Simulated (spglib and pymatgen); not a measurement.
Tm₅(In₂Ni)₂: a form to analyse

```cif
data_In8Ni4Tm10
_chemical_formula_sum 'Tm10 In8 Ni4'
_space_group_name_H-M_alt 'Pbam'
_space_group_IT_number 55
_space_group_name_Hall '-P 2 2ab'
_cell_length_a 7.97747
_cell_length_b 17.82575
_cell_length_c 3.52049
_cell_angle_alpha 90.000
_cell_angle_beta 90.000
_cell_angle_gamma 90.000
loop_
_atom_site_label
_atom_site_type_symbol
_atom_site_symmetry_multiplicity
_atom_site_Wyckoff_symbol
_atom_site_fract_x
_atom_site_fract_y
_atom_site_fract_z
_atom_site_occupancy
Tm1 Tm 2 a 0.00000 0.00000 0.00000 1
Tm2 Tm 4 g 0.24572 0.22139 0.00000 1
Tm3 Tm 4 g 0.11781 0.41263 0.00000 1
In1 In 4 h 0.29418 0.06958 0.50000 1
In2 In 4 h 0.42677 0.34809 0.50000 1
Ni1 Ni 4 h 0.02465 0.30464 0.50000 1
```

Q: List the strongest reflections for Fe Kα radiation (λ = 1.93735 Å).

A: Simulated powder pattern, Fe Kα, λ = 1.93735 Å (kinematic, ideal powder, no thermal factors, no anomalous dispersion; the 30 strongest lines at most, above 1 %, up to 2θ = 90°):

```json
[
 {"2θ (°)": "30.86", "I/Imax (%)": "11", "hkl": "(220)"},
 {"2θ (°)": "31.94", "I/Imax (%)": "6.1", "hkl": "(001)"},
 {"2θ (°)": "34.63", "I/Imax (%)": "18", "hkl": "(150)"},
 {"2θ (°)": "40.01", "I/Imax (%)": "20", "hkl": "(131)"},
 {"2θ (°)": "40.72", "I/Imax (%)": "26", "hkl": "(160)"},
 {"2θ (°)": "41.05", "I/Imax (%)": "19", "hkl": "(041)"},
 {"2θ (°)": "43.22", "I/Imax (%)": "22", "hkl": "(310)"},
 {"2θ (°)": "43.55", "I/Imax (%)": "24", "hkl": "(211)"},
 {"2θ (°)": "43.56", "I/Imax (%)": "94", "hkl": "(141)"},
 {"2θ (°)": "44.69", "I/Imax (%)": "46", "hkl": "(320)"},
 {"2θ (°)": "45.01", "I/Imax (%)": "100", "hkl": "(221)"},
 {"2θ (°)": "47.07", "I/Imax (%)": "36", "hkl": "(170)"},
 {"2θ (°)": "47.35", "I/Imax (%)": "38", "hkl": "(231)"},
 {"2θ (°)": "47.82", "I/Imax (%)": "34", "hkl": "(151)"},
 {"2θ (°)": "47.98", "I/Imax (%)": "30", "hkl": "(260)"},
 {"2θ (°)": "50.51", "I/Imax (%)": "9.0", "hkl": "(061)"},
 {"2θ (°)": "64.30", "I/Imax (%)": "14", "hkl": "(440)"},
 {"2θ (°)": "66.78", "I/Imax (%)": "29", "hkl": "(002)"},
 {"2θ (°)": "73.60", "I/Imax (%)": "14", "hkl": "(441)"},
 {"2θ (°)": "75.05", "I/Imax (%)": "9.1", "hkl": "(0 10 1)"},
 {"2θ (°)": "76.79", "I/Imax (%)": "18", "hkl": "(1 10 1)"},
 {"2θ (°)": "78.16", "I/Imax (%)": "20", "hkl": "(381)"},
 {"2θ (°)": "80.55", "I/Imax (%)": "6.5", "hkl": "(461)"},
 {"2θ (°)": "81.24", "I/Imax (%)": "7.7", "hkl": "(162)"},
 {"2θ (°)": "82.93", "I/Imax (%)": "7.4", "hkl": "(312)"},
 {"2θ (°)": "83.95", "I/Imax (%)": "17", "hkl": "(511)"},
 {"2θ (°)": "83.96", "I/Imax (%)": "16", "hkl": "(322)"},
 {"2θ (°)": "84.97", "I/Imax (%)": "6.5", "hkl": "(521)"},
 {"2θ (°)": "85.67", "I/Imax (%)": "14", "hkl": "(172)"},
 {"2θ (°)": "86.34", "I/Imax (%)": "12", "hkl": "(262)"}
]
```

Structure: Materials Project mp-1191271, relaxed with DFT. Worked out with spglib and pymatgen to 0.01 Å.
